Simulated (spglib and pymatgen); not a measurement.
Sr$_{2}$V$_{3}$HO$_{9}$ in P2₁/m

```cif
data_H2O18Sr4V6
_chemical_formula_sum 'Sr4 V6 H2 O18'
_space_group_name_H-M_alt 'P21/m'
_space_group_IT_number 11
_space_group_name_Hall '-P 2yb'
_cell_length_a 7.71827
_cell_length_b 6.23017
_cell_length_c 8.88997
_cell_angle_alpha 90.000
_cell_angle_beta 111.618
_cell_angle_gamma 90.000
loop_
_atom_site_label
_atom_site_type_symbol
_atom_site_symmetry_multiplicity
_atom_site_Wyckoff_symbol
_atom_site_fract_x
_atom_site_fract_y
_atom_site_fract_z
_atom_site_occupancy
Sr1 Sr 2 e 0.32670 0.25000 0.40880 1
Sr2 Sr 2 e 0.73550 0.25000 0.24860 1
V1 V 2 a 0.00000 0.00000 0.00000 1
V2 V 2 e 0.03820 0.75000 0.34060 1
V3 V 2 e 0.44220 0.75000 0.17760 1
H1 H 2 e 0.28200 0.25000 0.03430 1
O1 O 4 f 0.01520 0.01000 0.77900 1
O2 O 4 f 0.49030 0.02590 0.69880 1
O3 O 2 e 0.19330 0.75000 0.05830 1
O4 O 2 e 0.26960 0.75000 0.45750 1
O5 O 2 e 0.18060 0.25000 0.08010 1
O6 O 2 e 0.07970 0.25000 0.53100 1
O7 O 2 e 0.54570 0.75000 0.03710 1
```

Question: Decompose the zone-centre vibrations into irreducible representations and say which are IR or Raman active.

Answer: Point group 2/m, 30 atoms in the primitive cell, 90 modes. Γ = 26Ag + 16Bg + 19Au + 29Bu. Acoustic: Au + 2Bu. IR active: 18Au + 27Bu. Raman active: 26Ag + 16Bg. Silent: none. (Labels as in phonopy's character tables, standard setting.)

Structure: Materials Project mp-1192478, relaxed with DFT. By spglib and pymatgen, symprec 0.01 Å.
